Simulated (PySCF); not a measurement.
PySCF job for C2H9NOSi2, SMILES N[Si@H]1OCC[SiH2]1, M06-2X/def2-TZVP. The structure is a stationary point at PBE0-D3(BJ)/def2-SVP. The structure was generated by enumeration; whether it is a known compound was not checked. Other conformers were not sampled.

```python
import numpy as np
from pyscf import gto, scf, dft, lo
from pyscf.data import radii
from pyscf.prop.polarizability import rks as pol

mol = gto.M(
    atom='''
    N     2.26056628   -0.39145751    0.91192730
    Si    1.09808926    0.03433264   -0.27802238
    O     0.07526886   -1.22904406   -0.74612407
    C    -1.31268027   -1.02530524   -0.87386450
    C    -1.87812679   -0.13367531    0.24101109
    Si   -0.69866736    1.34802797    0.45361560
    H     1.97418436   -0.66429772    1.84492327
    H     3.11809244   -0.85889032    0.63982169
    H     1.88566107    0.49207535   -1.45931939
    H    -1.79806394   -2.01550094   -0.86041323
    H    -1.54435400   -0.57438570   -1.85901774
    H    -1.87874468   -0.69047179    1.19411013
    H    -2.91993301    0.15194240    0.02720920
    H    -0.66154805    1.85405678    1.85972487
    H    -1.04847326    2.47886190   -0.46272219
    ''',
    basis='def2-TZVP',
    charge=0,
    spin=0,
    max_memory=1600,
    verbose=4,
)
mf = dft.RKS(mol, xc='m06-2x').density_fit(auxbasis='def2-universal-jkfit')
mf.grids.level = 4
mf.conv_tol = 1e-10
mf.max_cycle = 100
mf.kernel()
mf.analyze()

# [left out here: the lines that compute and print the populations, bond orders and multipoles]
```

Output:

```
PySCF version 2.14.0

[INPUT] verbose = 4
[INPUT] num. atoms = 15
[INPUT] num. electrons = 64
[INPUT] charge = 0
[INPUT] spin (= nelec alpha-beta = 2S) = 0
[INPUT] symmetry False subgroup None
[INPUT] Mole.unit = angstrom
[INPUT] Symbol           X                Y                Z      unit          X                Y                Z       unit  Magmom
[INPUT]  1 N      2.260566280000  -0.391457510000   0.911927300000 AA    4.271851155627  -0.739747483304   1.723292842514 Bohr   0.0
[INPUT]  2 Si     1.098089260000   0.034332640000  -0.278022380000 AA    2.075087961726   0.064879286733  -0.525386154700 Bohr   0.0
[INPUT]  3 O      0.075268860000  -1.229044060000  -0.746124070000 AA    0.142237531108  -2.322556668424  -1.409970147246 Bohr   0.0
[INPUT]  4 C     -1.312680270000  -1.025305240000  -0.873864500000 AA   -2.480606199420  -1.937546097681  -1.651364574980 Bohr   0.0
[INPUT]  5 C     -1.878126790000  -0.133675310000   0.241011090000 AA   -3.549145260309  -0.252609725516   0.455444953083 Bohr   0.0
[INPUT]  6 Si    -0.698667360000   1.348027970000   0.453615600000 AA   -1.320289962573   2.547403671553   0.857209249830 Bohr   0.0
[INPUT]  7 H      1.974184360000  -0.664297720000   1.844923270000 AA    3.730667759800  -1.255340755973   3.486399701137 Bohr   0.0
[INPUT]  8 H      3.118092440000  -0.858890320000   0.639821690000 AA    5.892340742677  -1.623067475840   1.209087762656 Bohr   0.0
[INPUT]  9 H      1.885661070000   0.492075350000  -1.459319390000 AA    3.563382986054   0.929887644149  -2.757713975367 Bohr   0.0
[INPUT] 10 H     -1.798063940000  -2.015500940000  -0.860413230000 AA   -3.397848401056  -3.808744780403  -1.625945358652 Bohr   0.0
[INPUT] 11 H     -1.544354000000  -0.574385700000  -1.859017740000 AA   -2.918406099377  -1.085431662867  -3.513034389308 Bohr   0.0
[INPUT] 12 H     -1.878744680000  -0.690471790000   1.194110130000 AA   -3.550312903184  -1.304802579838   2.256541108269 Bohr   0.0
[...]
pop of  0 N 4py           0.00069
pop of  0 N 4pz           0.00108
pop of  0 N 3dxy          0.00184
pop of  0 N 3dyz          0.00111
pop of  0 N 3dz^2         0.00070
pop of  0 N 3dxz          0.00156
pop of  0 N 3dx2-y2       0.00111
pop of  0 N 4dxy          0.00018
pop of  0 N 4dyz          0.00009
pop of  0 N 4dz^2         0.00037
pop of  0 N 4dxz          0.00007
pop of  0 N 4dx2-y2       0.00024
pop of  0 N 4f-3          0.00043
pop of  0 N 4f-2          0.00032
pop of  0 N 4f-1          0.00025
pop of  0 N 4f+0          0.00030
pop of  0 N 4f+1          0.00040
pop of  0 N 4f+2          0.00024
pop of  0 N 4f+3          0.00023
pop of  1 Si 1s           1.99999
pop of  1 Si 2s           1.99969
pop of  1 Si 3s           0.97344
pop of  1 Si 4s           0.00393
pop of  1 Si 5s           0.00036
pop of  1 Si 2px          1.99994
pop of  1 Si 2py          1.99993
pop of  1 Si 2pz          1.99994
pop of  1 Si 3px          0.69612
pop of  1 Si 3py          0.63936
pop of  1 Si 3pz          0.71155
pop of  1 Si 4px          0.00702
pop of  1 Si 4py          0.01117
pop of  1 Si 4pz          0.00811
pop of  1 Si 5px          0.00097
pop of  1 Si 5py          0.00104
pop of  1 Si 5pz          0.00104
pop of  1 Si 6px          0.00008
pop of  1 Si 6py          0.00005
pop of  1 Si 6pz          0.00007
pop of  1 Si 3dxy         0.01838
pop of  1 Si 3dyz         0.01551
pop of  1 Si 3dz^2        0.00694
pop of  1 Si 3dxz         0.01302
pop of  1 Si 3dx2-y2      0.00830
pop of  1 Si 4dxy         0.00268
pop of  1 Si 4dyz         0.00106
pop of  1 Si 4dz^2        0.00132
pop of  1 Si 4dxz         0.00401
pop of  1 Si 4dx2-y2      0.00128
pop of  1 Si 4f-3         0.00062
pop of  1 Si 4f-2         0.00161
pop of  1 Si 4f-1         0.00016
pop of  1 Si 4f+0         0.00029
pop of  1 Si 4f+1         0.00086
pop of  1 Si 4f+2         0.00059
pop of  1 Si 4f+3         0.00081
pop of  2 O 1s            1.99998
pop of  2 O 2s            1.63202
pop of  2 O 3s            0.00434
pop of  2 O 4s            0.00089
pop of  2 O 5s            0.00014
pop of  2 O 2px           1.36393
pop of  2 O 2py           1.77419
pop of  2 O 2pz           1.84468
pop of  2 O 3px           0.00281
pop of  2 O 3py           0.00544
pop of  2 O 3pz           0.00778
pop of  2 O 4px           0.00090
pop of  2 O 4py           0.00163
pop of  2 O 4pz           0.00088
pop of  2 O 3dxy          0.00260
pop of  2 O 3dyz          0.00217
pop of  2 O 3dz^2         0.00206
pop of  2 O 3dxz          0.00032
pop of  2 O 3dx2-y2       0.00250
pop of  2 O 4dxy          0.00028
pop of  2 O 4dyz          0.00026
pop of  2 O 4dz^2         0.00027
pop of  2 O 4dxz          0.00006
pop of  2 O 4dx2-y2       0.00021
pop of  2 O 4f-3          0.00013
pop of  2 O 4f-2          0.00010
pop of  2 O 4f-1          0.00009
pop of  2 O 4f+0          0.00016
pop of  2 O 4f+1          0.00020
pop of  2 O 4f+2          0.00007
pop of  2 O 4f+3          0.00024
pop of  3 C 1s            1.99995
pop of  3 C 2s            0.98866
pop of  3 C 3s            0.00292
pop of  3 C 4s            0.00069
pop of  3 C 5s            0.00007
pop of  3 C 2px           0.78898
pop of  3 C 2py           1.09626
pop of  3 C 2pz           1.06598
pop of  3 C 3px           0.00510
pop of  3 C 3py           0.00321
pop of  3 C 3pz           0.00342
pop of  3 C 4px           0.00042
pop of  3 C 4py           0.00039
pop of  3 C 4pz           0.00040
pop of  3 C 3dxy          0.00302
pop of  3 C 3dyz          0.00162
pop of  3 C 3dz^2         0.00121
pop of  3 C 3dxz          0.00337
pop of  3 C 3dx2-y2       0.00206
pop of  3 C 4dxy          0.00029
pop of  3 C 4dyz          0.00020
pop of  3 C 4dz^2         0.00027
pop of  3 C 4dxz          0.00006
pop of  3 C 4dx2-y2       0.00020
pop of  3 C 4f-3          0.00008
pop of  3 C 4f-2          0.00003
pop of  3 C 4f-1          0.00067
pop of  3 C 4f+0          0.00013
pop of  3 C 4f+1          0.00026
pop of  3 C 4f+2          0.00005
pop of  3 C 4f+3          0.00051
pop of  4 C 1s            1.99995
pop of  4 C 2s            1.06115
pop of  4 C 3s            0.00127
pop of  4 C 4s            0.00193
pop of  4 C 5s            0.00014
pop of  4 C 2px           1.14197
pop of  4 C 2py           1.14822
pop of  4 C 2pz           1.07761
pop of  4 C 3px           0.00254
pop of  4 C 3py           0.00154
pop of  4 C 3pz           0.00179
pop of  4 C 4px           0.00043
pop of  4 C 4py           0.00057
pop of  4 C 4pz           0.00034
pop of  4 C 3dxy          0.00103
pop of  4 C 3dyz          0.00060
pop of  4 C 3dz^2         0.00097
pop of  4 C 3dxz          0.00083
pop of  4 C 3dx2-y2       0.00044
pop of  4 C 4dxy          0.00027
pop of  4 C 4dyz          0.00042
pop of  4 C 4dz^2         0.00019
pop of  4 C 4dxz          0.00024
pop of  4 C 4dx2-y2       0.00042
pop of  4 C 4f-3          0.00021
pop of  4 C 4f-2          0.00016
pop of  4 C 4f-1          0.00070
pop of  4 C 4f+0          0.00013
pop of  4 C 4f+1          0.00009
pop of  4 C 4f+2          0.00011
pop of  4 C 4f+3          0.00037
pop of  5 Si 1s           1.99999
pop of  5 Si 2s           1.99969
pop of  5 Si 3s           1.09352
pop of  5 Si 4s           0.00223
pop of  5 Si 5s           0.00027
pop of  5 Si 2px          1.99993
pop of  5 Si 2py          1.99993
pop of  5 Si 2pz          1.99993
pop of  5 Si 3px          0.86835
pop of  5 Si 3py          0.80110
pop of  5 Si 3pz          0.85967
pop of  5 Si 4px          0.00527
pop of  5 Si 4py          0.00718
pop of  5 Si 4pz          0.00604
pop of  5 Si 5px          0.00044
pop of  5 Si 5py          0.00037
pop of  5 Si 5pz          0.00032
pop of  5 Si 6px          0.00002
pop of  5 Si 6py          0.00003
pop of  5 Si 6pz          0.00002
pop of  5 Si 3dxy         0.00755
pop of  5 Si 3dyz         0.00687
pop of  5 Si 3dz^2        0.00774
pop of  5 Si 3dxz         0.00256
pop of  5 Si 3dx2-y2      0.00421
pop of  5 Si 4dxy         0.00118
pop of  5 Si 4dyz         0.00254
pop of  5 Si 4dz^2        0.00141
pop of  5 Si 4dxz         0.00054
pop of  5 Si 4dx2-y2      0.00100
pop of  5 Si 4f-3         0.00059
pop of  5 Si 4f-2         0.00023
pop of  5 Si 4f-1         0.00057
pop of  5 Si 4f+0         0.00055
pop of  5 Si 4f+1         0.00011
pop of  5 Si 4f+2         0.00030
pop of  5 Si 4f+3         0.00042
pop of  6 H 1s            0.75333
pop of  6 H 2s            0.00516
pop of  6 H 3s            0.00370
pop of  6 H 2px           0.00038
pop of  6 H 2py           0.00122
pop of  6 H 2pz           0.00066
pop of  7 H 1s            0.74930
pop of  7 H 2s            0.00544
pop of  7 H 3s            0.00373
pop of  7 H 2px           0.00076
pop of  7 H 2py           0.00129
pop of  7 H 2pz           0.00023
pop of  8 H 1s            1.11242
pop of  8 H 2s            0.00335
pop of  8 H 3s            0.00101
pop of  8 H 2px           0.00136
pop of  8 H 2py           0.00044
pop of  8 H 2pz           0.00307
pop of  9 H 1s            0.87949
pop of  9 H 2s            0.00476
pop of  9 H 3s            0.00269
pop of  9 H 2px           0.00024
pop of  9 H 2py           0.00076
pop of  9 H 2pz           0.00010
pop of  10 H 1s           0.90473
pop of  10 H 2s           0.00427
pop of  10 H 3s           0.00256
pop of  10 H 2px          0.00021
pop of  10 H 2py          0.00015
pop of  10 H 2pz          0.00088
pop of  11 H 1s           0.87918
pop of  11 H 2s           0.00400
pop of  11 H 3s           0.00227
pop of  11 H 2px          0.00006
pop of  11 H 2py          0.00024
pop of  11 H 2pz          0.00048
pop of  12 H 1s           0.87311
pop of  12 H 2s           0.00360
pop of  12 H 3s           0.00227
pop of  12 H 2px          0.00057
pop of  12 H 2py          0.00017
pop of  12 H 2pz          0.00003
pop of  13 H 1s           1.07440
pop of  13 H 2s           0.00281
pop of  13 H 3s           0.00041
pop of  13 H 2px          0.00003
pop of  13 H 2py          0.00046
pop of  13 H 2pz          0.00311
pop of  14 H 1s           1.07676
pop of  14 H 2s           0.00279
pop of  14 H 3s           0.00047
pop of  14 H 2px          0.00025
pop of  14 H 2py          0.00201
pop of  14 H 2pz          0.00135
 [note: PySCF takes these on meta-Lowdin orbitals]
 ** Mulliken atomic charges  **
charge of    0N =     -0.73915
charge of    1Si =      0.86877
charge of    2O =     -0.65132
charge of    3C =      0.02952
charge of    4C =     -0.44661
charge of    5Si =      0.31732
charge of    6H =      0.23555
charge of    7H =      0.23925
charge of    8H =     -0.12164
charge of    9H =      0.11195
charge of   10H =      0.08719
charge of   11H =      0.11376
charge of   12H =      0.12025
charge of   13H =     -0.08122
charge of   14H =     -0.08364
Dipole moment(X, Y, Z, Debye): -0.31885, -0.31606,  0.86995
Mulliken charges [-0.6639  0.4396 -0.3803 -0.0699 -0.4401  0.0953  0.2525  0.2536 -0.038
  0.1266  0.1374  0.1602  0.1514 -0.013  -0.0114] spin [0. 0. 0. 0. 0. 0. 0. 0. 0. 0. 0. 0. 0. 0. 0.]
lowdin charges [-0.2676  0.0191  0.058  -0.3652 -0.4068  0.2025  0.1584  0.1603 -0.036
  0.125   0.1224  0.1454  0.1402 -0.0283 -0.0274] spin [0. 0. 0. 0. 0. 0. 0. 0. 0. 0. 0. 0. 0. 0. 0.]
meta_lowdin charges [-0.7391  0.8688 -0.6513  0.0295 -0.4466  0.3173  0.2356  0.2393 -0.1216
  0.112   0.0872  0.1138  0.1202 -0.0812 -0.0836] spin [0. 0. 0. 0. 0. 0. 0. 0. 0. 0. 0. 0. 0. 0. 0.]
IAO charges [-0.8639  0.9973 -0.686  -0.0254 -0.5525  0.4165  0.2683  0.2717 -0.154
  0.1418  0.1144  0.1426  0.1492 -0.1088 -0.1113] spin [0. 0. 0. 0. 0. 0. 0. 0. 0. 0. 0. 0. 0. 0. 0.]
bond order N1-Si2: Mayer 1.168, Wiberg (Lowdin) 1.566
bond order Si2-O3: Mayer 1.083, Wiberg (Lowdin) 1.448
bond order Si2-C4: Mayer 0.022, Wiberg (Lowdin) 0.195
bond order O3-C4: Mayer 0.946, Wiberg (Lowdin) 1.503
bond order Si2-C5: Mayer -0.003, Wiberg (Lowdin) 0.129
bond order O3-C5: Mayer -0.003, Wiberg (Lowdin) 0.106
bond order C4-C5: Mayer 0.906, Wiberg (Lowdin) 1.256
bond order Si2-Si6: Mayer 0.951, Wiberg (Lowdin) 0.994
bond order C4-Si6: Mayer 0.012, Wiberg (Lowdin) 0.182
bond order C5-Si6: Mayer 0.948, Wiberg (Lowdin) 1.127
bond order N1-H7: Mayer 0.911, Wiberg (Lowdin) 0.954
bond order N1-H8: Mayer 0.909, Wiberg (Lowdin) 0.951
bond order Si2-H8: Mayer 0.020, Wiberg (Lowdin) 0.101
bond order Si2-H9: Mayer 0.955, Wiberg (Lowdin) 0.910
bond order C4-H10: Mayer 0.966, Wiberg (Lowdin) 0.878
bond order C4-H11: Mayer 0.990, Wiberg (Lowdin) 0.877
bond order C5-H12: Mayer 0.944, Wiberg (Lowdin) 0.845
bond order C5-H13: Mayer 0.948, Wiberg (Lowdin) 0.857
bond order Si6-H14: Mayer 0.962, Wiberg (Lowdin) 0.936
bond order Si6-H15: Mayer 0.961, Wiberg (Lowdin) 0.932
dipole / D [-0.3189 -0.3161  0.8699] traceless quadrupole (Buckingham) / D A [[ 5.4723 -2.3612  2.7098]
 [-2.3612 -5.7203 -4.0087]
 [ 2.7098 -4.0087  0.248 ]]
ESP charges [-1.1672  0.7285 -0.4395  0.024  -0.2224  0.0967  0.4384  0.4466 -0.1187
  0.0746  0.0663  0.1047  0.0784 -0.0446 -0.0659]
Isotropic polarizability 84.5830801863
Polarizability anisotropy 13.4686599792
```

The run converged.

Cost: around 9 core-minutes (rough).
